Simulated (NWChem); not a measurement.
|  | SMILES | formula | geometry optimised at |
|---|---|---|---|
| A | B(C)C=C | C3H7B | B3LYP/6-31G* (spherical d) |
| B | [NH2][GeH]([OH])[OH] | GeNH5O2 | PBE0/def2-SVP |
| C | [NH]=[V]([F])([F])[Cl] | VNHClF2 | PBE0/def2-SVP |
| D | [AsH2][AlH][F] | AlAsH3F | PBE0/def2-SVP |

Question: Rank by dipole moment, lowest first, as NWChem gives it at LRC-wPBEh/6-31G*. Flexible species stand in one conformer each, which need not be the lowest.

Answer: A (0.96 D), D (1.30 D), B (1.80 D), C (2.73 D)
